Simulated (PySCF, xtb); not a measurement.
CH₂ClFOSi, SMILES O=C[Si@H](F)Cl. Other conformers were not sampled.

Harmonic wavenumbers (cm⁻¹) from GFN2-xTB (xtb) at its own minimum, in rising order: 45, 127, 168, 188, 347, 527, 601, 641, 682, 775, 816, 1359, 1757, 2413, 2681.

Q: What does PySCF with PBE-D3(BJ)/def2-SVP give at its own minimum? (An estimate is asked for; the answer gives what the named calculation found.)

A: 32, 143, 170, 220, 334, 544, 698, 738, 773, 841, 899, 1333, 1736, 2226, 2738. Paired by order, the mean absolute difference is 55 cm⁻¹ and the zero-point energies are 18.8 and 19.2 kcal/mol.
